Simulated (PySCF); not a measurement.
Gas-phase reaction: 2 vinylsilane → CH3SiH3 + SiH2 + C3H4 (allene)

Energies from PySCF, thermal terms from the rigid-rotor harmonic-oscillator model, ideal gas at 1 bar. † marks an energy on the PBE0/def2-TZVP geometry and frequencies; other levels use their own. CCSD(T) freezes the core. 6-31G* has spherical d functions here. All species are closed-shell singlets. B3LYP is the form with VWN-RPA correlation. CCSD(T) isn't extrapolated to the basis-set limit; its ΔH°(298 K) is 233.8 kJ in def2-SVP and 241.0 kJ in def2-TZVPP. The harmonic model lacks anharmonicity and excited electronic states, which grow with temperature; levels with a mode under 35 cm⁻¹ are left out. Internal rotation in vinylsilane, CH3SiH3 is treated as a harmonic vibration of one conformer, which makes the entropy rough.

ΔH° and ΔS° at 298 K: B3LYP/6-31G* 220 kJ, 134 J/K; B3LYP/def2-TZVP† 220 kJ, 133 J/K; CCSD(T)/def2-SVP† 234 kJ, 133 J/K.

Task: With the heat capacities included, give log10 K (1 bar) at 600, 800, 1000, 1200, 1800 K from B3LYP/6-31G*, B3LYP/def2-TZVP†, CCSD(T)/def2-SVP†.

Result: 
| T (K) | B3LYP/6-31G* | B3LYP/def2-TZVP† | CCSD(T)/def2-SVP† |
|---|---|---|---|
| 600 | -12.1 | -12.2 | -13.4 |
| 800 | -7.4 | -7.5 | -8.4 |
| 1000 | -4.6 | -4.7 | -5.4 |
| 1200 | -2.8 | -2.8 | -3.4 |
| 1800 | 0.2 | 0.2 | -0.2 |
